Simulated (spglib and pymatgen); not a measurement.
Space group P2₁/m (No. 11); a = 7.676 Å, b = 6.409 Å, c = 10.292 Å, α = 90.00°, β = 99.87°, γ = 90.00°

```csv
atom,site,symmetry,x,y,z
Ca,2e,m,0.6555,0.2500,0.1947
Fe,2e,m,0.3536,0.7500,0.2027
Fe,2e,m,0.2126,0.2500,0.5623
Fe,2a,-1,0.0000,0.0000,0.0000
P,2e,m,0.2169,0.7500,0.4897
P,2e,m,0.2632,0.2500,0.2386
P,2e,m,0.3160,0.2500,0.8860
O,2e,m,0.3597,0.2500,0.7428
O,4f,1,0.7505,0.0605,0.4142
O,2e,m,0.2103,0.2500,0.3750
O,4f,1,0.2105,0.0489,0.9042
O,2e,m,0.3465,0.7500,0.3925
O,2e,m,0.1235,0.7500,0.0920
O,2e,m,0.0256,0.7500,0.4115
O,4f,1,0.3790,0.0620,0.2139
O,2e,m,0.4952,0.7500,0.0328
O,2e,m,0.0881,0.2500,0.1324
```

Q: List the spots of the zero-order Laue zone for the beam along [211].

A: one of each Friedel pair, out to 0.68 1/Å (kinematic intensities, thin crystal, no double diffraction; above 0.5 % of the strongest):

| hkl | g (1/Å) | d (Å) | I (%) |
|---|---|---|---|
| 0 1 -1 | 0.185 | 5.417 | 0.9 |
| 1 0 -2 | 0.218 | 4.591 | 100 |
| 1 -2 0 | 0.339 | 2.950 | 23 |
| 1 1 -3 | 0.341 | 2.937 | 9.6 |
| 0 2 -2 | 0.369 | 2.709 | 14 |
| 2 -1 -3 | 0.394 | 2.540 | 31 |
| 2 -2 -2 | 0.434 | 2.304 | 23 |
| 2 0 -4 | 0.436 | 2.296 | 34 |
| 1 2 -4 | 0.503 | 1.990 | 5.8 |
| 2 1 -5 | 0.541 | 1.848 | 37 |
| 0 3 -3 | 0.554 | 1.806 | 16 |
| 3 -2 -4 | 0.597 | 1.674 | 12 |
| 3 -1 -5 | 0.598 | 1.672 | 19 |
| 1 -4 2 | 0.674 | 1.483 | 17 |
| 2 -4 0 | 0.678 | 1.475 | 9.6 |
| 2 2 -6 | 0.681 | 1.468 | 12 |

Coordinates from mp-560784 of the Materials Project (computed, not measured). Analysis: spglib and pymatgen, 0.01 Å.
